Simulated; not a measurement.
Unnamed-code run on MoS2 (P3m1, 6 atoms in the cell): self-consistent single point.

Method: PBE (plane waves, PAW; the unnamed code).

```
MoS2
1.0
    1.57210    -2.72296     0.00000
    1.57210     2.72296     0.00000
    0.00000     0.00000    12.23850
Mo S
2 4
Direct
  0.33333   0.66667   0.25409
  0.66667   0.33333   0.75000
  0.33333   0.66667   0.87900
  0.66667   0.33333   0.37900
  0.66667   0.33333   0.12100
  0.33333   0.66667   0.62100
```

Reference input (self-consistent single point, DFT, PBE, plane waves, default PAW files): basis.ecutwfc = 30.9 Ry; kpoints.mp_grid.grid = 9 9 2; hamiltonian.xc = pbe; hamiltonian.pseudopotentials = {kind: paw} (the program's default PAW files); scf.occupations.method = fermi_dirac; scf.occupations.width = 0.0007 Ry. This run's input differs from it in these lines:

Input for the unnamed code:
```diff
@@ -13,3 +13,3 @@
 basis:
-  ecutwfc: 30.9 Ry
+  ecutwfc: 10.7 Ry
 kpoints:
```

Log, with long lists cut:

```
SCF iter   1: F=—  HF=-13485.283121 eV  |F-HF|=—  |Δ(HF+E_count)|=         —  Δρ=1.38e-1  dr2=2.11e1  ethr=1.77e-3  ⟨swp⟩=6.7  Hψ=3287  notcnv=0
all-band conjugate gradients solve this SCF's bands
preconditioner: auto → Resta (q_TF=auto, 2.428 Å⁻¹)
SCF iter   2: F=—  HF=-13479.122372 eV  |F-HF|=—  |Δ(HF+E_count)|=    6.16e0  Δρ=6.45e-2  dr2=2.42e0  ethr=1.77e-3  ⟨swp⟩=3.0  Hψ=1844  notcnv=0  defer=40
   [... lines left out ...]
SCF iter   7: F=—  HF=-13478.050881 eV  |F-HF|=—  |Δ(HF+E_count)|=   2.05e-5  Δρ=1.09e-4  dr2=3.43e-5  ethr=4.36e-7  ⟨swp⟩=2.0  Hψ=1042  notcnv=0  defer=40
SCF iter   8: F=—  HF=-13478.057247 eV  |F-HF|=—  |Δ(HF+E_count)|=   6.37e-3  Δρ=4.49e-5  dr2=3.17e-6  ethr=6.60e-8  ⟨swp⟩=2.0  Hψ=1121  notcnv=0  defer=40
SCF iter   9: F=—  HF=-13478.057247 eV  |F-HF|=—  |Δ(HF+E_count)|=   4.52e-7  Δρ=8.68e-6  dr2=1.23e-7  ethr=6.10e-9  ⟨swp⟩=2.0  Hψ=1011  notcnv=0  defer=40
SCF iter  10: F=-13478.057247 eV  HF=-13478.057247 eV  |F-HF|=2.39e-8  |Δ(HF+E_count)|=   4.23e-9  Δρ=3.26e-6  dr2=3.44e-8  ethr=1.92e-10  ⟨swp⟩=9.9  Hψ=2774  notcnv=0
SCF 1 converged in 10 iterations: F = -13478.057247 eV  dr2 = 3.44e-8
Free energy (F): -13478.057247 eV
Internal energy: -13478.057247 eV  (E = F + TS)
E sigma→0 (E₀):  -13478.057247 eV
Fermi energy:    11.915976 eV
--- Forces (eV/Å), atoms counted from 1 ---
  atom   1  Mo    -0.00000000    -0.00000000    -2.19346292
  atom   2  Mo     0.00000000     0.00000000    -0.00988670
  atom   3  S      0.00000000     0.00000000    -0.05720823
  atom   4  S      0.00000000     0.00000000     1.07708234
  atom   5  S      0.00000000    -0.00000000     1.11186013
  atom   6  S      0.00000000     0.00000000     0.07163961
--- Stress (GPa, compression-positive) ---
        1.916257       0.000000       0.000000
        0.000000       1.916257       0.000000
        0.000000       0.000000       5.524190
  P = ⅓ Tr σ = 3.1189 GPa (31.189 kbar)
  The stress holds the Pulay correction. Without it, at fixed plane waves, as pw.x and ABINIT print it: P = -210.5570 GPa
```

The run converged in 10 iterations. Against the reference run the free energy goes up by 7.90 eV/atom, the pressure goes from 3.28 to 3.12 GPa, the largest force goes from 1.495 to 2.193 eV/Å and the gap on the mesh goes from 0.895 to 0.816 eV.

The starting cell has typed, rounded lattice constants, without a prior relaxation at this level. Its lattice was rescaled by up to half a per cent. One atom was moved a little off its site on purpose. Forces in this geometry exceed 1 eV/Å. The unnamed code's pressure includes its estimate of the finite-basis (Pulay) stress. Without the estimate this run gives -210.56 GPa. The cutoff lies below the one recommended for these files.
